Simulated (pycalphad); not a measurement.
An equivalent pycalphad script:

```python
from pycalphad import Database, equilibrium, calculate, variables as v
import numpy as np
db = Database('COST507.tdb')
comps = ['ZN', 'CR', 'VA']
phases = ['BCC_A2', 'CRZN13', 'CRZN17', 'HCP_ZN', 'LIQUID']
eq = equilibrium(db, comps, phases, {v.X('CR'): 0.401, v.T: np.arange(1450, 349, -25), v.P: 101325, v.N: 1}, output=['HM', 'SM'])
```

All values are pycalphad results on the COST 507 light-alloy database (1999) (1 atm), not direct measurements. No gas phase is included, though pure Zn would boil below 1450 K. The database dates from 1999; later assessments differ in places, in temperatures and in the compounds included. Amounts are mole fractions of atoms. Kinetics are ignored, which matters at the lower temperatures.

Results at three of the temperatures:

```
T = 1125.00 K, P = 101325 Pa, N = 1 mol of atoms
G = -59667 J/mol, H = 29522 J/mol, S = 79.28 J/(mol K)  (SER reference)
chemical potentials (J/mol): Zn -70191, Cr -43948
phase             fraction      x(Zn)      x(Cr)
LIQUID              0.6251     0.9583     0.0417
BCC_A2              0.3749   3.86e-05     1.0000
```

```
T = 750.00 K, P = 101325 Pa, N = 1 mol of atoms
G = -32490 J/mol, H = 11815 J/mol, S = 59.07 J/(mol K)  (SER reference)
chemical potentials (J/mol): Zn -38362, Cr -23719
phase             fraction      x(Zn)      x(Cr)
CRZN13              0.6451     0.9286     0.0714
BCC_A2              0.3549      5e-05     0.9999
```

```
T = 400.00 K, P = 101325 Pa, N = 1 mol of atoms
G = -14596 J/mol, H = 2121 J/mol, S = 41.79 J/(mol K)  (SER reference)
chemical potentials (J/mol): Zn -17809, Cr -9796
phase             fraction      x(Zn)      x(Cr)
CRZN13              0.6451     0.9286     0.0714
BCC_A2              0.3549      3e-05     1.0000
```

Changes of the phase set, refined by bisection:

```json
[
 {"T (K)": "763 ± 1", "phases above": "BCC_A2 + LIQUID", "phases below": "BCC_A2 + CRZN13"}
]
```

Database names, with the compositions (at.%) that they take in these runs: CRZN13: Zn 93 Cr 7. BCC_A2 is bcc.
